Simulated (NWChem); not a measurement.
```
          SMILES  formula       geometry optimised at
-  -------------  -------  --------------------------
A   C=CC#C[SiH3]   C4H6Si               PBE0/def2-SVP
B       FC=C=COC   C4H5FO               PBE0/def2-SVP
C    [CH3][AlH2]    CH5Al               PBE0/def2-SVP
D  C(F)(F)/C=C\F   C3H3F3  B3LYP/6-31G* (spherical d)
```

Problem. Rank by dipole moment, lowest first, as NWChem gives it at BHandHLYP/6-31G*. Flexible species stand in one conformer each, which need not be the lowest.

Solution. C (0.68 D), A (1.19 D), B (1.54 D), D (2.31 D)
